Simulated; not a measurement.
Checking a run of the unnamed code on CaB₂ (P1, 3 atoms in the cell). The aim is a self-consistent single point with DFT, PBEsol, plane waves, default PAW files made with PBE.

Cell that was meant: a = 4.3414 Å, b = 4.3414 Å, c = 4.3414 Å, α = 60.00°, β = 60.00°, γ = 60.00°.

Part of the input:

Input for the unnamed code:
```yaml
    - [3.069815, 0.000000, 3.069815]
    - [3.069815, 3.069815, 0.000000]
  atoms:
    - { symbol: Ca, position: [0.026781, 0.048620, 0.021581] }
    - { symbol: B, position: [1.526858, 1.502625, 1.490972] }
    - { symbol: B, position: [4.585994, 4.588388, 4.627077] }
kpoints:
  mp_grid: { grid: [8, 8, 8], shift: [0.5, 0.5, 0.5] }
hamiltonian:
```

The program printed (abridged):

```
WARN basis.ecutwfc = 420 eV, the default
WARN dft: RAYON_NUM_THREADS=1 ignored (pool sized by the plan → 1); use --threads N
   [... lines left out ...]
PAW frozen core: B, regenerated for the run's functional, and the local potential with it
Initial density: superposition of atomic densities (neutral atoms: chi_scale 0, normalization atom), corrected by the library's trained network
Initial wavefunctions: pseudopotential atomic-orbital guess
Eigensolver: davidson
Functional: x = pbesol(κ = 0.804, μ = 0.12345679012345678), c = pbesol(β = 0.046)
SCF iter   1: F=—  HF=-2086.351864 eV  |F-HF|=—  |Δ(HF+E_count)|=         —  Δρ=2.04e-2  dr2=2.07e-1  ethr=1.77e-3  ⟨swp⟩=6.2  Hψ=21907  notcnv=0
all-band conjugate gradients solve this SCF's bands
preconditioner: auto → Kerker (q_TF=auto, 2.202 Å⁻¹)
SCF iter   2: F=—  HF=-2086.308665 eV  |F-HF|=—  |Δ(HF+E_count)|=   4.32e-2  Δρ=9.25e-3  dr2=3.96e-2  ethr=1.29e-3  ⟨swp⟩=2.0  Hψ=5659  notcnv=0
   [... lines left out ...]
SCF iter   6: F=—  HF=-2086.304023 eV  |F-HF|=—  |Δ(HF+E_count)|=   3.67e-5  Δρ=1.52e-4  dr2=1.52e-5  ethr=1.19e-6  ⟨swp⟩=2.4  Hψ=4117  notcnv=0
SCF iter   7: F=—  HF=-2086.304023 eV  |F-HF|=—  |Δ(HF+E_count)|=   3.56e-7  Δρ=4.61e-5  dr2=2.07e-6  ethr=9.51e-8  ⟨swp⟩=2.0  Hψ=3827  notcnv=0
SCF iter   8: F=-2086.304023 eV  HF=-2086.304023 eV  |F-HF|=3.98e-8  |Δ(HF+E_count)|=   8.25e-8  Δρ=8.90e-6  dr2=7.26e-8  ethr=6.25e-10  ⟨swp⟩=3.4  Hψ=13725  notcnv=0
SCF 1 converged in 8 iterations: F = -2086.304023 eV  dr2 = 7.26e-8
Free energy (F): -2086.304023 eV
Internal energy: -2086.302080 eV  (E = F + TS)
E sigma→0 (E₀):  -2086.303052 eV
Entropy (-TS):   -0.001943 eV (-0.648 meV/atom)
Fermi energy:    3.647397 eV
--- Forces (eV/Å), atoms counted from 1 ---
  atom   1  Ca    -0.15108600     0.19822798    -0.22060234
  atom   2  B    -34.43978770   -30.42326619   -22.04968385
  atom   3  B     34.59083763    30.22500324    22.27026478
--- Stress (GPa, compression-positive) ---
       58.388626      52.707567      41.221921
       52.707565      42.662779      36.850900
       41.221924      36.850904      18.117070
  P = ⅓ Tr σ = 39.7228 GPa (397.228 kbar)
  The stress holds the Pulay correction. Without it, at fixed plane waves, as pw.x and ABINIT print it: P = 39.6385 GPa
```

Question: Is this run sound? If not, what is wrong?

Answer: The run is not sound. The fault is fractional and Cartesian coordinates mixed up. The same three numbers mean different points as fractional and as Cartesian coordinates. To fix it, make label and numbers agree, by changing either. The run converged in 8 iterations without an error; against the sound input the free energy rises by 2.30 eV/atom, the pressure goes from -6.13 to 39.72 GPa and the largest force goes from 0.625 to 51.05 eV/Å.

An input that runs soundly differs in these lines (not the only fix; some lines may just follow from the change or write a value another way):
```diff
-    - { symbol: Ca, position: [0.026781, 0.048620, 0.021581] }
-    - { symbol: B, position: [1.526858, 1.502625, 1.490972] }
-    - { symbol: B, position: [4.585994, 4.588388, 4.627077] }
+    - { symbol: Ca, position: [0.007072, -0.000042, 0.008766] }
+    - { symbol: B, position: [0.238897, 0.246791, 0.250587] }
+    - { symbol: B, position: [0.754031, 0.753251, 0.740648] }
```

With that input, the run converged in 6 iterations: free energy E − TS (on the zero of these files) -2093.2002 eV; Fermi level (on the code's own zero) 4.25 eV; pressure -6.13 GPa; largest force (vector length) 0.625 eV/Å (DFT, PBEsol, plane waves, default PAW files made with PBE).

On the sound input: the starting cell was generated: these elements placed on a structure prototype, without a prior relaxation; it need not be a known phase or ordering of this composition. Its atoms were displaced at random. With a pressure of about -6 GPa the cell is away from its equilibrium volume at this level. The unnamed code's pressure includes its estimate of the finite-basis (Pulay) stress.
